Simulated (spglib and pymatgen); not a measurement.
# TbSnPt in P-62m

Space group P-62m (No. 189); a = 7.486 Å, b = 7.486 Å, c = 4.025 Å, α = 90.00°, β = 90.00°, γ = 120.00°

| atom | site | symmetry | x | y | z |
|---|---|---|---|---|---|
| Tb | 3g | m2m | 0.4064 | 0.4064 | 0.5000 |
| Sn | 3f | m2m | 0.0000 | 0.2582 | 0.0000 |
| Pt | 2c | -6.. | 0.3333 | 0.6667 | 0.0000 |
| Pt | 1b | -62m | 0.0000 | 0.0000 | 0.5000 |

All Sn atoms are moved by 0.15 Å along [111], the rest is kept.

Task: What space group results, and how do the sites split?

Result: Monoclinic, point group m (order 2, from 12), Pearson symbol mS18. (No energy is implied.) Sites in one of the equivalent settings:

Space group Cm (No. 8); a = 7.486 Å, b = 12.967 Å, c = 4.025 Å, α = β = γ = 90.00°

```
atom  site  symmetry       x       y       z
----  ----  --------  ------  ------  ------
Tb      2a         m  0.9064  0.5000  0.5000
Tb      4b         1  0.2968  0.2968  0.5000
Sn      2a         m  0.2594  0.5000  0.0176
Sn      4b         1  0.1467  0.1291  0.0176
Pt      4b         1  0.0000  0.3333  0.0000
Pt      2a         m  0.5000  0.5000  0.5000
```

The structure is the DFT-relaxed one (GGA, GGA+U or r2SCAN) of Materials Project entry mp-1079790. By spglib and pymatgen, symprec 0.01 Å.
